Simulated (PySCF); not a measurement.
SMILES [SiH2]=[SiH2] (H4Si2) at its PBE0/def2-SVP optimised geometry (Å):

```
6

Si    -1.0732     0.0000     0.0000
Si     1.0733     0.0000     0.0000
H     -1.8316     1.2805     0.0000
H     -1.8316    -1.1569    -0.5489
H      1.8316    -1.2805     0.0000
H      1.8316     1.1569     0.5488
```

Computed with PBE0/def2-TZVP in PySCF.

Map of the Laplacian of the electron density (e/bohr⁵) on the plane z = 0.8 Å:

```
|###########################|
|###########################|
|###########################|
|###########################|
|###########################|
|###########################|
|##################%%#######|
|######%%%%######%%%%%%#####|
|#####%%%%%%%##%%%%%%%%%####|
|#####%%%%%%%%%%%%%* %%%####|
|#####%%%%%%%%%%%%#+=%%%####|
|#####%%%###%%%%%##*#%%%####|
|#####%%%#%######%%#%%%%####|
|#####%%%%@%*####@@%%%%#####|
|#####%%%#%#*####%%%%%%#####|
|######%%#########%%%%%#####|
|######%%%%%%%%%%%%%%%%#####|
|######%%%%%%%%%%%%%%%%#####|
|########%%#####%%%%%%%#####|
|#################%%%%######|
|###########################|
|###########################|
|###########################|
|###########################|
|###########################|
|###########################|
|###########################|
```
Scale: ten equal steps from -0.460 (start of ' ') to 0.129 (end of '@'), in the order ' .:-=+*#%@'; x runs from -4.00 to 4.00, y from -4.00 (bottom) to 4.00 (top).
